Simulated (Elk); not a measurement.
Elk 10.2.4 runs on several systems. Levels: (1) DFT, PBE, all-electron FP-LAPW, Elk's shipped species files; (2) DFT, PBE, spin-polarised, all-electron FP-LAPW, Elk's shipped species files. Common settings: task = ground state, xctype = 20, maxscl = 100, mixtype = 3 (default), mixsdb = 5 (default), broydpm = [0.4, 0.15] (default), rgkmax = 7 (default), empty states an atom (nempty) = 4 (default), epspot (Hartree) = 1e-06 (default), epsengy (Hartree) = 0.0001 (default).

One run each, counts alone.

| no. | system | kind | level | swidth | ngridk | spinpol | reducebf | cell edges (Å) | k-points after symmetry | largest matrix size | valence states | layout | self-consistent loops |
|---|---|---|---|---|---|---|---|---|---|---|---|---|---|
| 1 | a generated cell (prototype structure at a guessed volume, not a measured phase) of Zn (space group P-1), 2 atoms | metal, bulk | (1) | 0.004 Hartree | 10×10×5 | not set | not set | 2.7×2.7×4.9 | 252 | 126 | 26 | 4 threads, 1 BLAS thread | 15 |
| 2 | a generated cell (prototype structure at a guessed volume, not a measured phase) of VSn (space group P4/mmm), 2 atoms, spin-polarised from a ferromagnetic start | metal, bulk, spin-polarised | (2) | 0.004 Hartree | 8×8×6 | true | 0.5 | 3.0×3.0×3.9 | 60 | 124 | 50 | 4 threads, 1 BLAS thread | 27 |
| 3 | a generated cell (prototype structure at a guessed volume, not a measured phase) of NdSb (space group P6_3mc), 4 atoms, spin-polarised from a ferromagnetic start | compound, bulk, spin-polarised | (2) | 0.004 Hartree | 6×6×4 | true | 0.5 | 5.1×5.1×8.3 | 28 | 462 | 90 | 4 threads, 1 BLAS thread | 65 |
| 4 | a generated cell (prototype structure at a guessed volume, not a measured phase) of TiGe2 (space group Fm-3m), 3 atoms | compound, bulk | (1) | 0.001 Hartree | 6×6×6 | not set | not set | 4.5×4.5×4.5 | 16 | 233 | 32 | 4 threads, 1 BLAS thread | 16 |
| 5 | a generated cell (prototype structure at a guessed volume, not a measured phase) of Sc3Nb (space group Fm-3m), 4 atoms | metal, bulk | (1) | 0.004 Hartree | 6×6×6 | not set | not set | 5.4×5.4×5.4 | 16 | 359 | 39 | 4 threads, 1 BLAS thread | 20 |
| 6 | a generated cell (prototype structure at a guessed volume, not a measured phase) of CaCe (space group Pm-3m), 2 atoms, spin-polarised from a ferromagnetic start | metal, bulk, spin-polarised | (2) | 0.004 Hartree | 6×6×6 | true | 0.5 | 4.1×4.1×4.1 | 20 | 199 | 38 | 4 threads, 1 BLAS thread | 31 |

Changes, each made alone in every run:
A. mixtype: 3 (default) → 1

Task: Where does each change help in self-consistent loops, and where does it hurt (bar: 25 % and three or more)?

Result: 
- A helps for no system and costs for 1, 2, 4, 5, 6; not converged: 3.

| no. | before | A (ratio) |
|---|---|---|
| 1 | 15 | 22 (1.5) |
| 2 | 27 | 63 (2.3) |
| 3 | 65 | not converged |
| 4 | 16 | 34 (2.1) |
| 5 | 20 | 57 (2.9) |
| 6 | 31 | 81 (2.6) |

Pairs with a ratio agree in their result (bars such as 2.0 meV/atom in energy, 0.050 μB in site moment sizes).
